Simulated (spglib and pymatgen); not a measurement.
Space group P6₃/mcm (No. 193); a = b = 6.3810 Å, c = 5.6705 Å, α = β = 90.00°, γ = 120.00°

```json
[
 {"atom": "Ti", "site": "2b", "symmetry": "-3.m", "x": "0.0000", "y": "0.0000", "z": "0.0000"},
 {"atom": "Cl", "site": "6g", "symmetry": "m2m", "x": "0.3047", "y": "0.3047", "z": "0.7500"}
]
```

In the conventional cell, repeated periodically, the Cl atom at (0.3047, 0.3047, 0.7500) of the first cell is replaced by Sc; no atom relaxes.

Q: Give the symmetry of the changed crystal and its independent sites.

A: Orthorhombic, point group mm2 (order 4, from 24), Pearson symbol oS16. Sites in one of the equivalent settings:

Space group Amm2 (No. 38); a = 5.670 Å, b = 11.052 Å, c = 6.381 Å, α = β = γ = 90.00°

| atom | site | symmetry | x | y | z |
|---|---|---|---|---|---|
| Ti | 4c | .m. | 0.2500 | 0.0000 | 0.0000 |
| Cl | 4e | m.. | 0.5000 | 0.3477 | 0.3477 |
| Cl | 4d | m.. | 0.0000 | 0.1523 | 0.1523 |
| Cl | 2a | mm2 | 0.0000 | 0.0000 | 0.6953 |
| Sc | 2b | mm2 | 0.5000 | 0.5000 | 0.8047 |

Coordinates from mp-571143 of the Materials Project (computed, not measured). Analysis: spglib and pymatgen, 0.01 Å.
